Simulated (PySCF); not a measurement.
The bridging unit E of a thiophene-heterole dimer is swapped. All species are isolated molecules in the gas phase. One relaxed conformer stands for each flexible species; it need not be the lowest. Strings in code marks are SMILES.

Calculation: PBE-D3(BJ)/def2-TZVP // PBE0-D3(BJ)/def2-SVP run with PySCF 2.14.0. Excitations are Tamm–Dancoff values on a coarser integration grid. The basis has no diffuse functions, so Rydberg states are missing or too high.

```tsv
species	T1 excitation (TDA) (eV)	brightest of the four lowest singlets (TDA) (eV)
E = C (`C1=CCC(c2cccs2)=C1` (C–C–C–S torsion 0°))	2.17	3.77
E = [GeH2] (`C1=[CH][GeH2][C](c2cccs2)=C1` (Ge–C–C–S torsion 180°))	1.97	3.47
E = [AlH] (`C1=[C](c2cccs2)[AlH][CH]=C1` (Al–C–C–S torsion 180°))	1.52	(withheld)
E = [GaH] (`c1csc(c1)[C]1[GaH][CH]=CC=1` (Ga–C–C–S torsion 180°))	1.45	(withheld)
E = C(C)(C) (`C1=C(c2sccc2)C(C=C1)(C)C` (C–C–C–S torsion 179°))	(withheld)	3.86
E = [Si](F)(F) (`F[Si]1(F)C=CC=C1c1cccs1` (Si–C–C–S torsion 180°))	1.76	3.17
```

**Question.** Some entries are withheld; supply them.

**Answer.** 
- E = [AlH] (`C1=[C](c2cccs2)[AlH][CH]=C1` (Al–C–C–S torsion 180°)), brightest of the four lowest singlets (TDA) (eV): 2.43
- E = [GaH] (`c1csc(c1)[C]1[GaH][CH]=CC=1` (Ga–C–C–S torsion 180°)), brightest of the four lowest singlets (TDA) (eV): 2.28
- E = C(C)(C) (`C1=C(c2sccc2)C(C=C1)(C)C` (C–C–C–S torsion 179°)), T1 excitation (TDA) (eV): 2.15
